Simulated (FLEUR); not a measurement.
A self-consistent single point of HfB₂ (P1, 3 atoms in the cell) with FLEUR.

Level of theory: FLEUR with PBE, all-electron FLAPW (FLEUR), scalar-relativistic valence.

The change in words: atoms moved at random. Reference geometry:
```yaml
crystal:
  lattice:
    - [1.59528, -2.76310, 0.00000]
    - [1.59528, 2.76310, 0.00000]
    - [0.00000, 0.00000, 3.53603]
  atoms:
    - { symbol: Hf, position: [0.00000, 0.00000, 0.00000] }
    - { symbol: B, position: [0.33333, 0.66667, 0.50000] }
    - { symbol: B, position: [0.66667, 0.33333, 0.50000] }
```

Reference input (self-consistent single point, DFT, PBE, all-electron FLAPW (FLEUR), scalar-relativistic valence): Kmax = 3.8 1/bohr; GmaxXC = 13.3 1/bohr; xcFunctional = pbe; jspins = 1; l_soc = F; mode = gauss; fermiSmearingEnergy = 0.00367493 Htr; mesh (inpgen div1-3) = 10 10 8; inpgen gamma flag = true; Gmax = 13.3 1/bohr; numbands = 0; maxIterBroyd = 25. This run's input differs from it in these lines:

```diff
@@ -10,5 +10,5 @@
 3
-72 -0.0000000000 -0.0000000000 -0.0000000000
-5 0.3333333333 0.6666666667 0.5000000000
-5 0.6666666667 0.3333333333 0.5000000000
+72 0.0073180000 0.0178690000 0.0036900000
+5 0.3175060000 0.6489240000 0.5014890000
+5 0.6751760000 0.3332060000 0.4948210000
 
@@ -79,3 +79,3 @@
       <atomGroup species="Hafnium (Hf)">
-         <relPos label="                   1">.0000000000 .0000000000 .0000000000</relPos>
+         <relPos label="                   1">.0073180000 .0178690000 .0036900000</relPos>
          <force calculate="T" relaxXYZ="TTT"/>
@@ -83,4 +83,7 @@
       <atomGroup species="Boron (B)">
-         <relPos label="                   2">1.000/3.000 -1.000/3.000 1.000/2.000</relPos>
-         <relPos label="                   3">-1.000/3.000 1.000/3.000 1.000/2.000</relPos>
+         <relPos label="                   2">.3175060000 -.3510760000 -.4985110000</relPos>
+         <force calculate="T" relaxXYZ="TTT"/>
+      </atomGroup>
+      <atomGroup species="Boron (B)">
+         <relPos label="                   3">-.3248240000 .3332060000 .4948210000</relPos>
          <force calculate="T" relaxXYZ="TTT"/>
```

Log, with long lists cut:

```
 Iteration:     1   Distance:      16.11035531 me/bohr^3
 Iteration:     2   Distance:      14.20205786 me/bohr^3
 Iteration:     3   Distance:       7.33487074 me/bohr^3
 Iteration:     4   Distance:       4.14249947 me/bohr^3
 Iteration:     5   Distance:       3.16021802 me/bohr^3
   [... 8 lines left out ...]
 Iteration:    14   Distance:       0.00024521 me/bohr^3
 Iteration:    15   Distance:       0.00028511 me/bohr^3
 Iteration:    16   Distance:       0.00001572 me/bohr^3
 Iteration:    17   Distance:       0.00000502 me/bohr^3
 Reset of history
 Run finished successfully
 Stop message:
   Structural relaxation: new displacements generated

[file out, last iteration]
             iter=     18
[...]
          total density-effective poten   -2.6185455511E+04
          total charge density-energy d   -3.1814899591E+02
 Updated energy parameters for spin:           1
[...]
 fermi energy and band-weighting factors:
    0.764695

[...]
FERMIE:
          first approx. to ef    (T=0)  :   0.466479 htr   (energy of the highest occ. eigenvalue)
          number of occ. states  (T=0)  :       6464
          first approx. to seigv (T=0)  :  -4.456193 htr
          sum of weights of occ. states :  16.001250
          sum of semicore charge        :   0.000000 e
          fermi energy=   0.46742 har   work function= -12.71901 ev
          number of valence electrons=  32.00000
   [... lines left out ...]
     k-point=  126
     k-point=  127
     k-point=  128
     k-point=  129
     k-point=  130
     k-point=  131
     k-point=  132
     k-point=  133
     k-point=  134
     k-point=  135
     k-point=  136
     k-point=  137
     k-point=  138
     k-point=  139
     k-point=  140
     k-point=  141
     k-point=  142
     k-point=  143
     k-point=  144
     k-point=  145
     k-point=  146
      0.002 0.000 0.000 0.000 0.000 0.000 0.
```

The run converged in 17 iterations. FLEUR gives forces in its relaxation mode, with a further iteration, so its stop message speaks of a relaxation. Against the reference run the total energy goes up by 22.3 meV/atom and the largest force goes from 0.000 to 1.176 eV/Å.

The starting cell has typed, rounded lattice constants, without a prior relaxation at this level. Its lattice was rescaled by a random factor within 2.5 % of one. For this run, on top of that: atoms moved at random. Values depend on the basis (sphere radii, cutoffs, local orbitals), which need not be converged. Forces in this geometry exceed 1 eV/Å.

Cost on one core of a shared machine: roughly 10 min.
